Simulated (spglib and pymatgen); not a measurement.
Space group C2/c (No. 15); a = 16.907 Å, b = 6.838 Å, c = 7.297 Å, α = 90.00°, β = 93.64°, γ = 90.00°

```csv
atom,site,symmetry,x,y,z
La,8f,1,0.0926,0.1149,0.3951
La,8f,1,0.2856,0.0724,0.1735
La,4e,2,0.0000,0.5744,0.2500
Ru,8f,1,0.1107,0.2774,0.0824
```

**Question.** What layers does a cut along (110) meet, and what is the surface unit cell?

**Answer.** Surface mesh 7.297 Å × 9.119 Å, angle 93.4°, area 66.43 Å². The stacking repeats (up to a lateral shift) every 6.337 Å. Layers (atoms within 0.1 Å grouped), per mesh:

```
layer  height (Å)  atoms  gap to next (Å)
-----  ----------  -----  ---------------
1            0.00     La             0.24
2            0.24     Ru             0.19
3            0.43     La             0.94
4            1.36    La2             0.28
5            1.64     Ru             0.92
6            2.56     La             0.28
7            2.84     La             0.92
8            3.75     Ru             0.28
9            4.03    La2             0.94
10           4.97     La             0.19
11           5.16     Ru             0.24
12           5.39     La             0.94
```

The structure is the DFT-relaxed one (GGA, GGA+U or r2SCAN) of Materials Project entry mp-1104417. By spglib and pymatgen, symprec 0.01 Å.
